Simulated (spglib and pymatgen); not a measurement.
Cu₂Ag(SO₅)₂: one structure

Space group C2/m (No. 12); a = 8.9742 Å, b = 6.0510 Å, c = 8.3068 Å, α = γ = 90.00°, β = 121.59°

```tsv
atom	site	symmetry	x	y	z
Cu	4e	-1	0.2500	0.2500	0.0000
Ag	2d	2/m	0.0000	0.5000	0.5000
S	4i	m	0.0806	0.0000	0.2925
O	4i	m	0.1755	0.0000	0.1915
O	4i	m	0.1972	0.0000	0.4970
O	8j	1	0.4651	0.2934	0.2396
O	4i	m	0.1664	0.5000	0.0419
```

Q: List the strongest reflections for neutron radiation (λ = 1.5401 Å).

A: Simulated powder pattern, neutron, λ = 1.5401 Å (kinematic, ideal powder, no thermal factors, coherent scattering alone; the 30 strongest lines at most, above 1 %, up to 2θ = 90°):

| 2θ (°) | I/Imax (%) | hkl |
|---|---|---|
| 12.50 | 51 | (001) |
| 23.66 | 100 | (-2 0 2) |
| 26.04 | 64 | (-1 1 2) |
| 32.14 | 39 | (021) |
| 33.88 | 44 | (-3 1 1) |
| 35.76 | 84 | (-2 2 1) |
| 36.23 | 34 | (112) |
| 38.15 | 94 | (-2 2 2) |
| 38.87 | 74 | (-3 1 3) |
| 42.93 | 67 | (202) |
| 48.41 | 48 | (-4 0 4) |
| 51.61 | 85 | (004) |
| 52.54 | 82 | (-4 2 3) |
| 55.18 | 46 | (-3 3 1) |
| 56.93 | 33 | (420) |
| 61.20 | 81 | (040) |
| 64.01 | 35 | (223) |
| 64.53 | 41 | (421) |
| 66.36 | 36 | (-1 3 4) |
| 71.29 | 44 | (-6 2 2) |
| 75.29 | 46 | (-6 2 1) |
| 76.27 | 37 | (-7 1 4) |
| 76.30 | 37 | (-6 2 5) |
| 77.65 | 34 | (242) |
| 77.75 | 36 | (-2 2 6) |
| 83.45 | 43 | (-6 2 6) |
| 83.92 | 53 | (333) |
| 84.10 | 58 | (044) |
| 88.38 | 49 | (-4 2 7) |
| 89.93 | 32 | (-3 5 3) |

The structure is the DFT-relaxed one (GGA, GGA+U or r2SCAN) of Materials Project entry mp-1104602. Analysis: spglib and pymatgen, 0.01 Å.
